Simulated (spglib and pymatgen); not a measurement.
**TeBr4: one structure**

Space group C2/c (No. 15); a = 18.1624 Å, b = 11.1155 Å, c = 16.3414 Å, α = γ = 90.00°, β = 116.68°

```tsv
atom	site	symmetry	x	y	z
Te	8f	1	0.0016	0.2343	0.3895
Te	8f	1	0.3608	0.0237	0.1825
Br	8f	1	0.1180	0.2448	0.5491
Br	8f	1	0.0007	0.0076	0.3758
Br	8f	1	0.3728	0.2513	0.1919
Br	8f	1	0.4995	0.0095	0.1245
Br	8f	1	0.1121	0.2456	0.0626
Br	8f	1	0.2565	0.0195	0.0154
Br	8f	1	0.1284	0.2495	0.3135
Br	8f	1	0.2580	0.0092	0.2466
```

Primitive lattice vectors (Å):
```
 9.0812  -5.5577   0.0000
 9.0812   5.5577   0.0000
-7.3381   0.0000  14.6012
```

Give the reciprocal lattice vectors (with 2π) and the volume of the Brillouin zone.

rows in 1/Å:
```
 0.3459  -0.5653   0.1739
 0.3459   0.5653   0.1739
 0.0000   0.0000   0.4303
```

Zone volume 0.1683 Å⁻³.

How many irreducible k-points remain of a Γ-centred 6×6×4 mesh, with time reversal?

47 of 144.

Coordinates from mp-1208424 of the Materials Project (computed, not measured). By spglib and pymatgen, symprec 0.01 Å.
